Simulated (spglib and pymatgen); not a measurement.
An unreduced description of a crystal follows.

```yaml
crystal:
  lattice:
    - [3.04771, 3.94669, -6.10899]
    - [-3.04771, 0.00000, 6.10899]
    - [4.01499, 1.97334, 6.10899]
  atoms:
    - { symbol: Cr, position: [0.92509, 0.97086, 0.11676] }
    - { symbol: Te, position: [0.81394, 0.08974, 0.33906] }
    - { symbol: Te, position: [0.56477, 0.90861, 0.83740] }
    - { symbol: Te, position: [0.03624, 0.85198, 0.89446] }
    - { symbol: Te, position: [0.28541, 0.03311, 0.39612] }
    - { symbol: V, position: [0.66781, 0.49868, 0.63132] }
    - { symbol: V, position: [0.18237, 0.44304, 0.60220] }
```

Task: Determine the space group and list the independent atoms.

Result: Monoclinic, point group 2/m, Pearson symbol mS14; the primitive cell holds 7 atoms. Sites, in one of the equivalent choices of origin:

Space group C2/m (No. 12); a = 14.125 Å, b = 3.947 Å, c = 6.827 Å, α = γ = 90.00°, β = 116.51°

| atom | site | symmetry | x | y | z |
|---|---|---|---|---|---|
| V | 4i | m | 0.2573 | 0.0000 | 0.2997 |
| Cr | 2a | 2/m | 0.0000 | 0.0000 | 0.0000 |
| Te | 4i | m | 0.1111 | 0.0000 | 0.4523 |
| Te | 4i | m | 0.3603 | 0.0000 | 0.0187 |

Structure: Materials Project mp-1025278, relaxed with DFT. By spglib and pymatgen, symprec 0.01 Å.
